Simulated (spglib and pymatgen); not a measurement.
Space group P6₃mc (No. 186); a = 3.251 Å, b = 3.251 Å, c = 32.079 Å, α = 90.00°, β = 90.00°, γ = 120.00°

| atom | site | symmetry | x | y | z |
|---|---|---|---|---|---|
| Al | 2a | 3m. | 0.0000 | 0.0000 | 0.1111 |
| Al | 2a | 3m. | 0.0000 | 0.0000 | 0.3917 |
| Al | 2b | 3m. | 0.6667 | 0.3333 | 0.1836 |
| Al | 2b | 3m. | 0.6667 | 0.3333 | 0.4698 |
| Al | 2a | 3m. | 0.0000 | 0.0000 | 0.2414 |
| Al | 2b | 3m. | 0.6667 | 0.3333 | 0.0316 |
| Al | 2b | 3m. | 0.6667 | 0.3333 | 0.3130 |
| C | 2b | 3m. | 0.6667 | 0.3333 | 0.2520 |
| C | 2a | 3m. | 0.0000 | 0.0000 | 0.4998 |
| C | 2a | 3m. | 0.0000 | 0.0000 | 0.1712 |
| N | 2b | 3m. | 0.6667 | 0.3333 | 0.4121 |
| N | 2a | 3m. | 0.0000 | 0.0000 | 0.3340 |
| N | 2b | 3m. | 0.6667 | 0.3333 | 0.0885 |

Primitive lattice vectors (Å):
```
 3.2514   0.0000   0.0000
-1.6257   2.8158   0.0000
 0.0000   0.0000  32.0793
```

Compute the reciprocal basis b1, b2, b3 (a_i·b_j = 2π δ_ij).

rows in 1/Å:
```
1.9325  1.1157  0.0000
0.0000  2.2314  0.0000
0.0000  0.0000  0.1959
```

Zone volume 0.8446 Å⁻³.

How many irreducible k-points remain of a Γ-centred 8×8×1 mesh, with time reversal?

10 of 64.

Which high-symmetry points and path would a band plot use?

Several could match; the one computed here: the path of Hinuma et al. (seekpath, lattice type hP2): Γ–M, M–K, K–Γ, Γ–A, A–L, L–H, H–A, L–M, H–K.

| point | k1 | k2 | k3 |
|---|---|---|---|
| Γ | 0.0000 | 0.0000 | 0.0000 |
| M | 0.5000 | 0.0000 | 0.0000 |
| K | 0.3333 | 0.3333 | 0.0000 |
| A | 0.0000 | 0.0000 | 0.5000 |
| L | 0.5000 | 0.0000 | 0.5000 |
| H | 0.3333 | 0.3333 | 0.5000 |

Coordinates from mp-569102 of the Materials Project (computed, not measured). Worked out with spglib and pymatgen to 0.01 Å.
